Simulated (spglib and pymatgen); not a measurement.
## Mg₂ZnP₂: one structure

A powder of Mg$_{2}$ZnP$_{2}$ is trigonal.

Simulated powder pattern, Cu Kα, λ = 1.54184 Å (kinematic, ideal powder, no thermal factors, no anomalous dispersion; the 18 strongest lines at most, above 1 %, up to 2θ = 90°):

| 2θ (°) | I/Imax (%) |
|---|---|
| 13.53 | 35 |
| 25.63 | 50 |
| 27.26 | 16 |
| 29.09 | 64 |
| 37.76 | 100 |
| 41.39 | 9.4 |
| 45.18 | 77 |
| 47.38 | 9.3 |
| 49.32 | 36 |
| 53.57 | 13 |
| 54.63 | 11 |
| 60.30 | 24 |
| 62.93 | 15 |
| 69.10 | 12 |
| 78.01 | 14 |
| 78.44 | 21 |
| 83.41 | 12 |
| 86.46 | 14 |

Question: Assign Miller indices and find the cell.

Answer: Centring P, a = b = 4.014 Å, c = 6.544 Å, α = β = 90.00°, γ = 120.00°. Lines: 13.53° (0001), 25.63° (1 0 -1 0), 27.26° (0002), 29.09° (1 0 -1 1)+(0 1 -1 1), 37.76° (0 1 -1 2)+(1 0 -1 2), 41.39° (0003), 45.18° (1 1 -2 0), 47.38° (1 1 -2 1), 49.32° (0 1 -1 3)+(1 0 -1 3), 53.57° (1 1 -2 2), 54.63° (0 2 -2 1)+(2 0 -2 1), 60.30° (2 0 -2 2)+(0 2 -2 2), 62.93° (1 1 -2 3), 69.10° (2 0 -2 3)+(0 2 -2 3), 78.01° (1 0 -1 5)+(0 1 -1 5), 78.44° (1 2 -3 2)+(2 1 -3 2), 83.41° (3 0 -3 0), 86.46° (1 2 -3 3)+(2 1 -3 3). The structure behind the pattern has space group P3m1 (No. 156); the lines alone need not fix it.

Coordinates from mp-1222129 of the Materials Project (computed, not measured). (spglib and pymatgen; tolerance 0.01 Å.)
